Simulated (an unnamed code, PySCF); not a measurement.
Dissociation curve of CH, doublet. Each curve is given relative to its own lowest point near equilibrium.

```csv
R / Å,A,B,C,D
0.90,112.2,100.0,108.8,105.6
0.94,69.1,60.1,67.5,64.9
1.02,18.6,14.3,18.6,17.1
1.04,11.6,8.2,11.8,10.6
1.09,1.7,0.3,1.9,1.4
1.13,0.0,0.0,0.0,0.0
1.16,1.5,2.5,1.3,1.7
1.20,6.4,8.8,6.0,6.8
1.23,11.9,15.4,11.2,12.5
1.30,29.3,35.2,28.0,30.0
1.37,51.2,59.4,48.8,51.6
1.54,113.2,131.1,106.1,110.8
1.71,176.6,210.0,162.3,168.7
1.86,226.4,252.6,205.5,213.7
1.99,260.0,275.2,236.9,246.4
2.23,298.9,296.5,279.1,—
2.49,319.5,305.9,304.9,—
2.80,329.9,310.2,318.6,—
3.09,334.3,311.8,323.6,—
3.42,337.8,312.5,325.9,—
3.93,—,312.9,327.1,—
4.59,—,313.0,327.4,—
```

Energies in kJ/mol.

Match the curves with the methods SC NEVPT2 on CASSCF(5,5)/cc-pVTZ, frozen core (unnamed code); CCSD(T) on ROHF/cc-pVTZ, frozen core run with the unnamed code; unrestricted M06-2X/6-31G*, spherical d in PySCF; MP2 on UHF/cc-pVTZ, frozen core (unnamed code).

A is UKS-M06-2X/6-31G*; B is UMP2; C is NEVPT2; D is ROCCSD(T).

Dashes: no converged value, or the column stops at the first point that the program doubted or that broke a chosen test of continuity, which isn't proof of a fault.

The unrestricted determinant behind UMP2 is spin-contaminated at 0.90 to 4.59 Å (<S²> up to 1.8, against 0.75 for a pure doublet). The unrestricted determinant behind UKS-M06-2X/6-31G* is spin-contaminated at 1.86 to 3.42 Å (<S²> up to 1.8, against 0.75 for a pure doublet). The T1 diagnostic of CCSD on the restricted reference of ROCCSD(T) exceeds 0.045 at 1.99 to 2.23 Å.
